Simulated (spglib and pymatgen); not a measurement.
Simulated powder pattern, Co Kα, λ = 1.79026 Å (kinematic, ideal powder, no thermal factors, no anomalous dispersion; the 14 strongest lines at most, above 1 %, up to 2θ = 90°):

| 2θ (°) | I/Imax (%) |
|---|---|
| 34.66 | 100 |
| 40.13 | 34 |
| 40.42 | 17 |
| 58.06 | 12 |
| 58.28 | 23 |
| 69.41 | 28 |
| 69.81 | 14 |
| 73.12 | 12 |
| 86.67 | 4.0 |
| 87.42 | 2.0 |

### Question
Which structure gives this pattern?
A. La3Nd, I4/mmm (No. 139), a = b = 5.2971 Å, c = 10.4981 Å, α = β = γ = 90.00°
B. Pm3Nd, P6₃/mmc (No. 194), a = b = 7.4716 Å, c = 5.8466 Å, α = β = 90.00°, γ = 120.00°
C. PmNd3, I4/mmm (No. 139), a = b = 5.2175 Å, c = 10.3635 Å, α = β = γ = 90.00°
D. La3Pm, I4/mmm (No. 139), a = b = 5.2809 Å, c = 10.5102 Å, α = β = γ = 90.00°

### Answer
C, PmNd3, I4/mmm (No. 139), a = b = 5.2175 Å, c = 10.3635 Å, α = β = γ = 90.00°

Other candidates: La3Nd, DFT-relaxed, Materials Project mp-1185150; La3Pm, DFT-relaxed, Materials Project mp-1185112; Pm3Nd, DFT-relaxed, Materials Project mp-1186527.

The structure is the DFT-relaxed one (GGA, GGA+U or r2SCAN) of Materials Project entry mp-1186244. Worked out with spglib and pymatgen to 0.01 Å.
